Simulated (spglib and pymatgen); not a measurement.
Li(TiSe₂)₃ structure problem

Space group P-3m1 (No. 164); a = 3.598 Å, b = 3.598 Å, c = 22.219 Å, α = 90.00°, β = 90.00°, γ = 120.00°

| atom | site | symmetry | x | y | z |
|---|---|---|---|---|---|
| Li | 1b | -3m. | 0.0000 | 0.0000 | 0.5000 |
| Ti | 1a | -3m. | 0.0000 | 0.0000 | 0.0000 |
| Ti | 2c | 3m. | 0.0000 | 0.0000 | 0.3526 |
| Se | 2d | 3m. | 0.3333 | 0.6667 | 0.4240 |
| Se | 2d | 3m. | 0.6667 | 0.3333 | 0.2866 |
| Se | 2d | 3m. | 0.3333 | 0.6667 | 0.0679 |

Problem. Compute the powder pattern for Cu Kα radiation (λ = 1.54184 Å).

Solution. Simulated powder pattern, Cu Kα, λ = 1.54184 Å (kinematic, ideal powder, no thermal factors, no anomalous dispersion; the 30 strongest lines at most, above 1 %, up to 2θ = 90°):

| 2θ (°) | d (Å) | I/Imax (%) | hkl |
|---|---|---|---|
| 3.98 | 22.219 | 28 | (0001) |
| 7.96 | 11.109 | 19 | (0002) |
| 11.95 | 7.406 | 78 | (0003) |
| 24.03 | 3.703 | 8.1 | (0006) |
| 28.65 | 3.116 | 3.5 | (1 0 -1 0) |
| 31.14 | 2.872 | 100 | (0 1 -1 3)+(1 0 -1 3) |
| 32.23 | 2.777 | 5.4 | (0008) |
| 32.96 | 2.717 | 7.2 | (0 1 -1 4)+(1 0 -1 4) |
| 35.18 | 2.551 | 18 | (0 1 -1 5)+(1 0 -1 5) |
| 37.73 | 2.384 | 44 | (0 1 -1 6)+(1 0 -1 6) |
| 40.57 | 2.224 | 5.5 | (0 1 -1 7)+(1 0 -1 7) |
| 43.66 | 2.073 | 19 | (1 0 -1 8)+(0 1 -1 8) |
| 46.96 | 1.935 | 12 | (1 0 -1 9)+(0 1 -1 9) |
| 50.45 | 1.809 | 3.0 | (1 0 -1 10)+(0 1 -1 10) |
| 50.75 | 1.799 | 33 | (1 1 -2 0) |
| 52.34 | 1.748 | 9.7 | (1 1 -2 3) |
| 54.11 | 1.695 | 21 | (1 0 -1 11)+(0 1 -1 11) |
| 56.91 | 1.618 | 4.8 | (1 1 -2 6) |
| 58.12 | 1.587 | 6.5 | (0 0 0 14) |
| 60.75 | 1.525 | 14 | (2 0 -2 3)+(0 2 -2 3) |
| 61.41 | 1.510 | 5.2 | (1 1 -2 8) |
| 63.25 | 1.470 | 3.0 | (2 0 -2 5)+(0 2 -2 5) |
| 64.94 | 1.436 | 8.4 | (2 0 -2 6)+(0 2 -2 6) |
| 69.14 | 1.359 | 4.5 | (0 2 -2 8)+(2 0 -2 8) |
| 71.63 | 1.317 | 3.2 | (0 2 -2 9)+(2 0 -2 9) |
| 77.36 | 1.234 | 7.1 | (0 2 -2 11)+(2 0 -2 11) |
| 79.53 | 1.205 | 5.4 | (0 1 -1 17)+(1 0 -1 17) |
| 80.75 | 1.190 | 15 | (1 1 -2 14) |
| 83.04 | 1.163 | 12 | (1 2 -3 3)+(2 1 -3 3) |
| 86.78 | 1.122 | 7.5 | (1 2 -3 6)+(2 1 -3 6) |

Coordinates from mp-8132 of the Materials Project (computed, not measured). By spglib and pymatgen, symprec 0.01 Å.
